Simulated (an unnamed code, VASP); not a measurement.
**TaZnAu (TaZnAu in the AlB2 type): VASP beside the unnamed code**

One calculation is typed for both programs; each brings its own data sets. How far apart do they land? The cell is generated by rule, not measured, and may not be a known phase. The cell is taken from a series of runs on this material, whose earlier steps may have relaxed, scaled, displaced or heated it; both programs get it as it stands.

Method: plane waves, with VASP 6.6.1 beside it; PBE, in the unnamed code.

## Step 1: Set-up

It takes space group P-6m2 (No. 187, hexagonal). Conventional cell: a = 4.452 Å, b = 4.452 Å, c = 2.891 Å, α = 90.00°, β = 90.00°, γ = 120.00°. Nearest to Ta lie 2 Ta at 2.89 Å and 6 Au at 2.95 Å and 6 Zn at 2.95 Å. Nearest to Zn lie 3 Au at 2.57 Å and 2 Zn at 2.89 Å and 6 Ta at 2.95 Å. Nearest to Au lie 3 Zn at 2.57 Å and 2 Au at 2.89 Å and 6 Ta at 2.95 Å. Farther neighbours are not listed.

Coordinates:

```
Ta Zn Au
1.0
     4.45216    0.00000    0.00000
    -2.22608    3.85568    0.00000
     0.00000    0.00000    2.89113
Ta Zn Au
1 1 1
Direct
  0.00000 0.00000 0.00000
  0.33333 0.66667 0.50000
  0.66667 0.33333 0.50000
```

## Step 2: VASP: relaxation of cell and atoms, PBE, pair 1

The relaxed volume is the usual yardstick between codes: in a stiff, nearly cubic crystal its relative difference is about their pressure difference at one cell divided by the bulk modulus.

Lines of VASP's logs that name or quote its potential files are left out.

The input, INCAR:

```
SYSTEM = TaZnAu
PREC = Accurate
ENCUT = 500
EDIFF = 1E-07
NELM = 120
ISMEAR = 0
SIGMA = 0.1
LREAL = .FALSE.
ALGO = Normal
GGA = PE
NBANDS = 23
LASPH = .TRUE.
LORBIT = 11
LWAVE = .FALSE.
LCHARG = .FALSE.
ISIF = 3
IBRION = 2
NSW = 80
EDIFFG = -0.005
GGA_COMPAT = .FALSE.
NELMIN = 4
KPAR = 2
```

The input, POSCAR:

```
TaZnAu
1.0
    4.4521610000      0.0000000000      0.0000000000
   -2.2260810000      3.8556850000      0.0000000000
    0.0000000000      0.0000000000      2.8911300000
Ta Zn Au
1 1 1
Direct
    0.0000000000      0.0000000000      0.0000000000
    0.3333334514      0.6666667531      0.5000000000
    0.6666667732      0.3333332469      0.5000000000
```

The input, KPOINTS:

```
Automatic mesh
0
Gamma
9 9 10
0 0 0
```

The projector-augmented-wave data sets are Ta_pv, Zn and Au (PBE family, release 64).

Run with:

```bash
mpirun -np 2 vasp_std
```

Numbers of over 12 decimals in the logs are rounded to 6 here.

The log of the run:

```text
[banner, memory and clock lines left out]
running    2 mpi-ranks, on    1 nodes
 distrk:  each k-point on    1 cores,    2 groups
 distr:  one band on    1 cores,    1 groups

 POSCAR found type information on POSCAR TaZnAu
 POSCAR found :  3 types and       3 ions
 LDA part: xc-table for (Slater+PW92), standard interpolation
 POSCAR, INCAR and KPOINTS ok, starting setup
 FFT: planning ... GRIDC
 FFT: planning ... GRID_SOFT
 FFT: planning ... GRID
 WAVECAR not read
 entering main loop
       N       E                     dE             d eps       ncg     rms          rms(c)
DAV:   1     0.245342522352E+03    0.24534E+03   -0.17115E+04  3312   0.178E+03
DAV:   2    -0.582045466011E+01   -0.25116E+03   -0.24122E+03  3578   0.408E+02
DAV:   3    -0.175908381003E+02   -0.11770E+02   -0.11528E+02  3977   0.895E+01
DAV:   4    -0.177404998261E+02   -0.14966E+00   -0.14953E+00  3606   0.993E+00
DAV:   5    -0.177424596445E+02   -0.19598E-02   -0.19597E-02  4005   0.113E+00    0.148E+01
DAV:   6    -0.163923973874E+02    0.13501E+01   -0.41000E+00  3823   0.206E+01    0.844E+00
DAV:   7    -0.161905540938E+02    0.20184E+00   -0.64412E-01  3615   0.808E+00    0.336E+00
DAV:   8    -0.161447537026E+02    0.45800E-01   -0.12191E-01  4006   0.310E+00    0.147E+00
DAV:   9    -0.161418622994E+02    0.28914E-02   -0.12536E-02  3924   0.101E+00    0.341E-01
DAV:  10    -0.161414466541E+02    0.41565E-03   -0.22122E-03  4575   0.745E-01    0.990E-02
DAV:  11    -0.161414182624E+02    0.28392E-04   -0.24485E-04  4367   0.329E-01    0.344E-02
DAV:  12    -0.161414195955E+02   -0.13331E-05   -0.33876E-05  3819   0.525E-02    0.109E-02
DAV:  13    -0.161414188042E+02    0.79136E-06   -0.52214E-06  4592   0.383E-02    0.383E-03
DAV:  14    -0.161414185272E+02    0.27702E-06   -0.30252E-07  3262   0.982E-03    0.550E-04
DAV:  15    -0.161414185113E+02    0.15835E-07   -0.41790E-08  1796   0.231E-03
   1 F= -.16141419E+02 E0= -.16136427E+02  d E =-.161414E+02
[...]
2 F= -.16141327E+02 E0= -.16136379E+02  d E =0.916842E-04
[...]
3 F= -.16141798E+02 E0= -.16136826E+02  d E =-.379724E-03
[...]
4 F= -.16141798E+02 E0= -.16136827E+02  d E =-.379347E-03
 curvature:  -0.24 expect dE=-0.478E-04 dE for cont linesearch -0.168E-07
 trial: gam= 0.12446 g(F)=  0.168E-41 g(S)=  0.196E-03 ort =-0.107E-04 (trialstep = 0.897E+00)
 search vector abs. value=  0.219E-03
 bond charge predicted
       N       E                     dE             d eps       ncg     rms          rms(c)
DAV:   1    -0.161427626455E+02   -0.96479E-03   -0.29764E-02  3473   0.147E+00    0.188E-01
DAV:   2    -0.161421038203E+02    0.65883E-03   -0.16230E-03  4098   0.708E-01    0.967E-02
DAV:   3    -0.161419341348E+02    0.16969E-03   -0.26608E-04  3952   0.205E-01    0.439E-02
DAV:   4    -0.161418898254E+02    0.44309E-04   -0.86818E-05  4115   0.984E-02    0.188E-02
DAV:   5    -0.161418896009E+02    0.22446E-06   -0.95377E-06  4038   0.282E-02    0.718E-03
DAV:   6    -0.161418896425E+02   -0.41531E-07   -0.81944E-07  3793   0.182E-02
   5 F= -.16141890E+02 E0= -.16136984E+02  d E =-.917845E-04
 trial-energy change:   -0.000092  1 .order   -0.000093   -0.000175   -0.000011
 step:   0.9610(harm=  0.9583)  dis= 0.00000  next Energy=   -16.141890 (dE=-0.922E-04)
 reached required accuracy - stopping structural energy minimisation
```

Hardware: 2 MPI ranks of Intel Xeon Platinum 8375C at 2.90GHz (Ice Lake), shared host.

From OUTCAR (step 2):

```text
ion  position               nearest neighbor table
   1  0.000  0.000  0.000-   3 2.95   3 2.95   2 2.95   2 2.95   2 2.95   2 2.95   3 2.95   3 2.95
                             2 2.95   2 2.95   3 2.95   3 2.95
   2  0.333  0.667  0.500-   3 2.57   3 2.57   3 2.57   1 2.95   1 2.95   1 2.95   1 2.95   1 2.95
                             1 2.95
   3  0.667  0.333  0.500-   2 2.57   2 2.57   2 2.57   1 2.95   1 2.95   1 2.95   1 2.95   1 2.95
                             1 2.95

  LATTYP: Found a hexagonal cell.
 ALAT       =     4.4521610000
 C/A-ratio  =     0.6493767858

 Subroutine GETGRP returns: Found 12 space group operations
 (whereof 12 operations were pure point group operations)

The static configuration has the point symmetry D_3h.

 Found     72 irreducible k-points:

   k-points           NKPTS =     72   k-points in BZ     NKDIM =     72   number of bands    NBANDS=     23

   dimension x,y,z NGX =    32 NGY =   32 NGZ =   24
   dimension x,y,z NGXF=    64 NGYF=   64 NGZF=   48

   ENCUT  =  500.0 eV  36.75 Ry    6.06 a.u.   8.12  8.12  5.27*2*pi/ulx,y,z

   NELECT =      34.0000    total number of electrons

 k-points in reciprocal lattice and weights: Automatic mesh
   0.00000000  0.00000000  0.00000000       0.001
   0.11111111 -0.00000000  0.00000000       0.007
   0.22222222 -0.00000000  0.00000000       0.007
   0.33333333 -0.00000000  0.00000000       0.007
   0.44444444 -0.00000000  0.00000000       0.007
   0.11111111  0.11111111  0.00000000       0.007
   0.22222222  0.11111111  0.00000000       0.015
   0.33333333  0.11111111  0.00000000       0.015
   0.44444444  0.11111111  0.00000000       0.007
[...]
0.33333333  0.22222222  0.50000000       0.015
   0.33333333  0.33333333  0.50000000       0.002

 average (electrostatic) potential at core
       1 -36.7944       2 -32.9344       3 -67.9735

 E-fermi :   6.7690

 k-point     1 :       0.0000    0.0000    0.0000
  band No.  band energies     occupation
    ...
     13       2.5034      2.00000
     14       2.5034      2.00000
     15       4.5763      2.00000
     16       4.5763      2.00000
     17       4.7042      2.00000
     18       9.1130      0.00000
     19       9.6879      0.00000
     20       9.6879      0.00000
     21      11.4662      0.00000
     22      11.4662      0.00000
    ...

 k-point     2 :       0.1111   -0.0000    0.0000
  band No.  band energies     occupation
    ...
     13       2.5029      2.00000
     14       2.5058      2.00000
     15       4.2918      2.00000
     16       4.6315      2.00000
     17       4.7683      2.00000
     18       9.5495      0.00000
     19       9.5891      0.00000
     20       9.7046      0.00000
     21      10.3941      0.00000
     22      10.8054      0.00000
    ...

 k-point     3 :       0.2222   -0.0000    0.0000
  band No.  band energies     occupation
    ...
     13       2.5015      2.00000
     14       2.5059      2.00000
     15       3.6293      2.00000
     16       4.8197      2.00000
     17       4.8697      2.00000
     18       8.8464      0.00000
     19       9.3876      0.00000
     20       9.5773      0.00000
     21       9.7469      0.00000
     22      10.6601      0.00000
    ...

  Total       -0.0128034     -0.0128034     -0.0138350      0.0000000     -0.0000000      0.0000000
  in kB       -0.4121398     -0.4121399     -0.4453470      0.0000001     -0.0000000      0.0000000
  external PRESSURE =      -0.4232089 kB  Pullay stress =       0.0000000 kB

  energy-cutoff  :      500.00
  volume of cell :       49.77
      direct lattice vectors                 reciprocal lattice vectors
     4.461936359 -0.000000001 -0.000000000     0.224117943  0.129394568 -0.000000000
    -2.230968682  3.864150713  0.000000000     0.000000000  0.258789078 -0.000000000
    -0.000000000  0.000000000  2.886771342     0.000000000 -0.000000000  0.346407762

 POSITION                                       TOTAL-FORCE (eV/Angst)
 -----------------------------------------------------------------------------------
     -0.00000      0.00000      2.88677        -0.000000     -0.000000     -0.000000
     -0.00000      2.57610      1.44339        -0.000000      0.000000      0.000000
      2.23097      1.28805      1.44339         0.000000     -0.000000     -0.000000
 -----------------------------------------------------------------------------------
    total drift:                               -0.000207      0.000035      0.000000

  FREE ENERGIE OF THE ION-ELECTRON SYSTEM (eV)
  ---------------------------------------------------
  free  energy   TOTEN  =       -16.1418896425 eV

  energy  without entropy=      -16.1320792045  energy(sigma->0) =      -16.13698442

 reached required accuracy - stopping structural energy minimisation

 total charge
# of ion       s       p       d       tot
------------------------------------------
    1        0.301   6.126   2.240   8.668
    2        0.604   0.569   9.721  10.894
    3        0.675   0.564   8.590   9.829
--------------------------------------------------
tot          1.581   7.259  20.551  29.391

[... 3 further parts left out ...]
```

CONTCAR:

```
TaZnAu
   1.00000000000000
     4.4619363590107550   -0.0000000012681047   -0.0000000000000000
    -2.2309686817014103    3.8641507129799693    0.0000000000000000
    -0.0000000000000000    0.0000000000000000    2.8867713422907708
  Ta              Zn              Au
     1     1     1
Direct
     0.0000000000000000    0.0000000000000000    1.0000000000000000
     0.3333334514000015    0.6666667531000030    0.5000000000000000
     0.6666667731999993    0.3333332468999970    0.5000000000000000
```

## Step 3: unnamed code: relaxation of cell and atoms, PBE, pair 1

The unnamed code runs on its PAW soft_1 files.

The same cell, functional, mesh and smearing now go to the unnamed code, which takes its cutoff from its data sets.

The input, input.yaml:

```yaml
crystal:
  lattice:
    - [4.4521614979, 0.0, 0.0]
    - [-2.2260807489, 3.8556849589, 0.0]
    - [0.0, 0.0, 2.8911302662]
  atoms:
    - { symbol: Ta, position: [0.0, 0.0, 0.0] }
    - { symbol: Zn, position: [0.3333333333, 0.6666666667, 0.5] }
    - { symbol: Au, position: [0.6666666667, 0.3333333333, 0.5] }
kpoints:
  mp_grid: { grid: [9, 9, 10] }
hamiltonian:
  xc: pbe
  pseudopotentials: { kind: paw, paw: { folder: soft_1 } }
scf:
  occupations: { method: gaussian, width: 0.1 }
output:
  forces: true
  stress: true
  eigenvalues: true
relax:
  adjacent_minimum: "off"
  f_tol: 0.005
  max_steps: 80
  cell: { stress_tol: 0.05 }
```

Run with:

```bash
dft run input.yaml --threads 4 --pin off --max-ram 12288MiB --backend cpu --events-out ev --progress --plain --runs-dir out
```

The log of the run:

```text
Engine: dft, x86_64-unknown-linux-gnu
Pseudopotentials: kind: paw
Pseudopotential: Ta, paw, valence charge 13, recommended cutoff 420 eV (normal), soft_1/Ta.paw
Pseudopotential: Zn, paw, valence charge 12, recommended cutoff 420 eV (normal), soft_1/Zn.paw
Pseudopotential: Au, paw, valence charge 19, recommended cutoff 420 eV (normal), soft_1/Au.paw
Functional definition: PBE
  parameter kappa = 0.804
  parameter beta = 0.066725
  exchange = pbe_x(kappa = kappa, mu = beta*pi^2/3)
  correlation = pbe_c(beta = beta)
Crystal: 3 atoms, lattice volume = 49.630 Å³
Basis set: ecut = 420 eV, 987 PW (Γ), exchange–correlation on 60×60×40 points (8 copies of the dense FFT grid, shifted against one another)
Bands: 27, of which v1, the nominal top of the filled ones, is band 22 counted from 1 (21 counted from 0)
Symmetry: 12 space group operations
Space group: P-6m2 (ITA 187), of the structure as read, at distance tolerance 3.7e-5 Å
k-points: 72 of 810 (time reversal used)
Non-local potential: Ta, projectors of the file, l = 0: 3, l = 1: 2, l = 2: 2, l = 3: 1
Non-local potential: Zn, projectors of the file, l = 0: 2, l = 1: 2, l = 2: 3, l = 3: 1
Non-local potential: Au, projectors of the file, l = 0: 3, l = 1: 2, l = 2: 2, l = 3: 1
PAW form: soft (Blöchl's): semilocal exchange-correlation on the pseudo side does not see the compensation charge
PAW one-centre angular grid: Ta, 590 points (default); XC on 64 Gauss nodes
PAW one-centre angular grid: Zn, 590 points (default); XC on 64 Gauss nodes
PAW one-centre angular grid: Au, 590 points (default); XC on 64 Gauss nodes
Initial density: superposition of atomic densities (chi_scale 0.1, normalization cell, long waves kept (reshape's long-wave potential 0.00 eV rms))
Initial wavefunctions: pseudopotential atomic-orbital guess
Functional: x = pbe(κ = 0.804, μ = 0.219515), c = pbe(β = 0.066725)
SCF iter   1: F=—  HF=-26416.935249 eV  |F-HF|=—  |Δ(HF+E_count)|=         —  Δρ=3.41e-1  dr2=1.24e2  ethr=3.10e-3  ⟨swp⟩=5.3  Hψ=8035  notcnv=0
preconditioner: auto → none  [metal: Δε(μ)=0.033 eV  Ē_g=7.886 eV  σ=0.100 eV  W_gap=0.19  n_scr=8 (ndim 8)  ℏωp=27.9 eV  f_vac=0.000  D(μ)=1.95/eV (n_scr^D=8)  sad-step TF]
SCF iter   2: F=—  HF=-26412.088668 eV  |F-HF|=—  |Δ(HF+E_count)|=    4.85e0  Δρ=2.60e-1  dr2=7.65e1  ethr=3.10e-3  ⟨swp⟩=2.0  Hψ=3583  notcnv=0  defer=41
SCF iter   3: F=—  HF=-26404.614928 eV  |F-HF|=—  |Δ(HF+E_count)|=    7.47e0  Δρ=8.35e-2  dr2=6.56e0  ethr=3.10e-3  ⟨swp⟩=3.8  Hψ=4586  notcnv=0  defer=39
SCF iter   4: F=—  HF=-26403.970596 eV  |F-HF|=—  |Δ(HF+E_count)|=   6.44e-1  Δρ=6.60e-2  dr2=2.01e0  ethr=3.10e-3  ⟨swp⟩=3.1  Hψ=3959  notcnv=0  defer=28
SCF iter   5: F=—  HF=-26403.526982 eV  |F-HF|=—  |Δ(HF+E_count)|=   4.44e-1  Δρ=1.56e-2  dr2=1.45e-1  ethr=3.10e-3  ⟨swp⟩=2.1  Hψ=3796  notcnv=0  defer=29
SCF iter   6: F=—  HF=-26403.499856 eV  |F-HF|=—  |Δ(HF+E_count)|=   2.71e-2  Δρ=3.29e-3  dr2=5.67e-3  ethr=3.29e-4  ⟨swp⟩=2.4  Hψ=3691  notcnv=0  defer=33
SCF iter   7: F=—  HF=-26403.498610 eV  |F-HF|=—  |Δ(HF+E_count)|=   1.25e-3  Δρ=4.73e-4  dr2=6.93e-5  ethr=1.29e-5  ⟨swp⟩=2.1  Hψ=2874  notcnv=0  defer=33
SCF iter   8: F=—  HF=-26403.498635 eV  |F-HF|=—  |Δ(HF+E_count)|=   2.54e-5  Δρ=1.93e-4  dr2=1.41e-5  ethr=1.58e-7  ⟨swp⟩=2.0  Hψ=2964  notcnv=0  defer=33
SCF iter   9: F=—  HF=-26403.498634 eV  |F-HF|=—  |Δ(HF+E_count)|=   1.77e-6  Δρ=7.87e-5  dr2=1.98e-6  ethr=3.21e-8  ⟨swp⟩=1.9  Hψ=2067  notcnv=0  defer=33
SCF iter  10: F=-26403.498633 eV  HF=-26403.498633 eV  |F-HF|=5.42e-8  |Δ(HF+E_count)|=   2.98e-7  Δρ=1.29e-5  dr2=6.79e-8  ethr=2.27e-10  ⟨swp⟩=7.1  Hψ=9079  notcnv=0
SCF 1 converged in 10 iterations: F = -26403.498633 eV  dr2 = 6.79e-8
  greatest PAW one-centre occupation: 1.000 electrons in one spin orbital (limit 2), on the Au atom at site 2 (counted from 0), in its partial waves of l = 0
relax step   1: F+E_penalty+E_count = -26403.49863321 eV  Δ(F+E_penalty+E_count) = +0.000e0 eV  max|allowed force component| = 1.604e-16 eV/Å  Δτ_max = 0.0000 Å  P = +0.381 GPa  Ω = 49.630 Å³  (10 SCF iters, dr2 threshold 1.00e-7 eV, accepted)
[...]
relax step   3: F+E_penalty+E_count = -26403.49882576 eV  Δ(F+E_penalty+E_count) = -2.037e-4 eV  max|allowed force component| = 2.853e-17 eV/Å  Δτ_max = 0.0000 Å  P = +0.028 GPa  Ω = 49.730 Å³  energy of the carried Pulay correction = -5.279e-5 eV  (6 SCF iters, dr2 threshold 3.00e-7 eV, accepted)
[...]
relax step   4: F+E_penalty+E_count = -26403.49882767 eV  Δ(F+E_penalty+E_count) = -1.912e-6 eV  max|allowed force component| = 2.698e-17 eV/Å  Δτ_max = 0.0000 Å  P = -0.001 GPa  Ω = 49.739 Å³  energy of the carried Pulay correction = -5.634e-5 eV  (6 SCF iters, dr2 threshold 1.92e-8 eV, accepted)
[...]
relax step   5: F+E_penalty+E_count = -26403.49888321 eV  Δ(F+E_penalty+E_count) = -5.554e-5 eV  max|allowed force component| = 4.163e-17 eV/Å  Δτ_max = 0.0000 Å  P = -0.002 GPa  Ω = 49.739 Å³  stress off target by 3.81e-3 GPa  SCF on the basis re-selected at this cell (its energy is not comparable with the rows above)  (9 SCF iters)
basis re-selected at this cell: Δ(F+E_penalty+E_count) = -5.554e-5 eV, ΔP = -0.000 GPa vs the last step (what re-selecting the basis moved, of the pressure what is left beyond the Pulay correction that the steps carried, after the strain that the cell walked since its last selection, with what the two solves' SCF thresholds leave and, on support functions, any second-order correction that the steps lacked; it is no m [...]
SCF converged after 9 iterations
Free energy (F): -26403.498883 eV
Harris-Foulkes:  -26403.498883 eV  (|F-HF|=3.64e-12)
Internal energy: -26403.489010 eV  (E = F + TS)
E sigma→0 (E₀):  -26403.493947 eV
Entropy (-TS):   -0.009873 eV (-3.291 meV/atom)
Fermi energy:    17.697348 eV
--- Per-component energies (eV) ---
  E_band       = -283.609185
  E_kinetic    = 1115.708498
  E_local      = -4191.589392  (includes V_loc(G=0)·N_el)
  E_nonlocal   = 899.337468
  E_hartree    = 1676.126929
  E_xc         = -615.974203
  E_vxc        = -547.643653  (∫ρ·V_xc dr)
  E_paw        = -19929.026166  (= ΣΔE_a)
  E_vpaw       = -911.677455  (= ΣTr[D̂ρ^β])
  E_aug_tail   = 0.001490  (compensation charges beyond the density's cutoff)
  E_ewald      = -5358.073634
  E_smearing   = -0.009873  (= −TS)
  E_closure    = -0.000000  (closes the sum)
  Σ components = -26403.498883   (vs F -26403.498883, Δ=0.00e0)
--- Forces (eV/Å), atoms counted from 1 ---
  atom   1  Ta    -0.00000000     0.00000000    -0.00000000
  atom   2  Zn    -0.00000000     0.00000000     0.00000000
  atom   3  Au     0.00000000     0.00000000    -0.00000000
  max |Σ_I F_I| component: 9.71e-17 eV/Å
--- Stress (GPa, compression-positive) ---
       -0.003811       0.000000       0.000000
        0.000000      -0.003811       0.000000
        0.000000       0.000000       0.002840
  P = ⅓ Tr σ = -0.0016 GPa (-0.016 kbar)
--- Band table (eV; the first three rows and the last of 72) ---
  k-point 0: bands = [... 18 lower, 13.4313, 15.5026, 15.5026, 15.6367, 20.0385, 20.6168, 20.6168, 22.4071, ... 1 higher]
  k-point 1: bands = [... 18 lower, 13.1647, 15.8620, 15.8620, 15.9959, 19.9647, 19.9647, 20.1313, 23.1612, ... 1 higher]
  k-point 2: bands = [... 18 lower, 12.6672, 16.6468, 16.6468, 16.9394, 19.0385, 19.0385, 20.4174, 22.0724, ... 1 higher]
  k-point 71: bands = [... 18 lower, 13.7668, 16.0266, 16.1981, 16.5399, 17.7454, 19.7735, 20.5661, 21.4838, ... 1 higher]
--- Relaxed structure (4 steps of the walk, 4 accepted, 1 SCFs on fresh bases) ---
  F+E_penalty+E_count = -26403.49888321 eV   max|allowed force component| = 4.163e-17 eV/Å   (the final SCF, on the basis selected at the relaxed cell)
  cell:  # Å, volume = 49.7392 Å³
    - [4.459181, -2.8912982643511422e-11, 0.0]
    - [-2.229591, 3.861764, 0.0]
    - [0.0, 0.0, 2.888406]
  atoms:
    - { symbol: Ta, position: [0, 0, 0.0] }
    - { symbol: Zn, position: [0.333333, 0.666667, 0.500000] }
    - { symbol: Au, position: [0.666667, 0.333333, 0.500000] }
```

Run time: 16 s. Hardware: 4 threads of Intel Xeon Platinum 8488C (Sapphire Rapids), shared host; peak memory 0.58 GiB.

Reading the cycles: dr2 is the Hartree energy of the density residual (eV), the measure of convergence; HF is the Harris–Foulkes estimate of the energy, which meets the free energy F at convergence.

## Step 4: Differences

Known differences besides the potentials themselves: the data sets hold 44 valence electrons in the unnamed code (on its PAW soft_1 files) and 34 in VASP; the cutoff is 420 eV in the unnamed code and 500 eV in VASP; the unnamed code adds a Pulay correction to the stress that steers its cell, VASP none. Total energies have different zeros and are not compared.

The two programs side by side:

```
                                         quantity  unnamed  VASP  difference
                                      volume (Å³)   49.74  49.77     -0.07 %
edge a after relaxation, in the typed setting (Å)   4.459  4.462     -0.06 %
edge c after relaxation, in the typed setting (Å)   2.888  2.887     +0.06 %
```

(Part 1 of 2 ends here.)

[Lines on the potential files, build, host, timing and source positions are cut from VASP's logs without a mark.]

[Logs are printed without paths, hosts, clocks, repeated set-up lines and the standing remarks that a program may print on its own settings, such as how far it seeks lower states.]

[Hosts, paths, dates, database ids (printed as entryN), source tags and the programs' standing remarks are cut or masked in the printed files.]

[VASP runs that did not converge can be left out without a line of their own.]
